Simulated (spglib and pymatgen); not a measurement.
CdGe2O5: triclinic, a = 5.3651 Å, b = 5.5452 Å, c = 6.9360 Å, α = 105.27°, β = 102.14°, γ = 106.93°.

Compute d for (1 1 -1) and (3 -1 2) and their interplanar angle.

d(1 1 -1) = 3.237 Å, d(3 -1 2) = 1.410 Å, angle between normals 65.9°; both lie in the zone [1 -5 -4].

Compute d for (223) and (2 0 -1) and their interplanar angle.

d(223) = 1.040 Å, d(2 0 -1) = 2.559 Å, angle between normals 62.7°; both lie in the zone [-1 4 -2].

Compute d for (-2 3 1) and (2 0 -1) and their interplanar angle.

d(-2 3 1) = 1.580 Å, d(2 0 -1) = 2.559 Å, angle between normals 112.5°; both lie in the zone [-1 0 -2].

Coordinates from mp-7762 of the Materials Project (computed, not measured). Worked out with spglib and pymatgen to 0.01 Å.
